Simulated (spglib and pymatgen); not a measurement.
# ErMn₆(Sn₂Ge)₂ in P6/mmm

Space group P6/mmm (No. 191); a = 5.3464 Å, b = 5.3464 Å, c = 8.6646 Å, α = 90.00°, β = 90.00°, γ = 120.00°

| atom | site | symmetry | x | y | z |
|---|---|---|---|---|---|
| Er | 1a | 6/mmm | 0.0000 | 0.0000 | 0.0000 |
| Mn | 6i | 2mm | 0.5000 | 0.5000 | 0.2325 |
| Sn | 2d | -6m2 | 0.3333 | 0.6667 | 0.5000 |
| Sn | 2e | 6mm | 0.0000 | 0.0000 | 0.3332 |
| Ge | 2c | -6m2 | 0.3333 | 0.6667 | 0.0000 |

Problem. Describe the stacking of atomic layers parallel to (100) and the surface mesh of an ideal cut.

Solution. Surface mesh 5.346 Å × 8.665 Å, angle 90.0°, area 46.32 Å². The stacking repeats (up to a lateral shift) every 4.630 Å. Layers (atoms within 0.1 Å grouped), per mesh:

```tsv
layer	height (Å)	atoms	gap to next (Å)
1	0.00	Ge Sn	0.77
2	0.77	Mn4	0.77
3	1.54	Ge Sn	1.54
4	3.09	Er Sn2 Mn2	1.54
```

Structure: Materials Project mp-1213028, relaxed with DFT. Worked out with spglib and pymatgen to 0.01 Å.
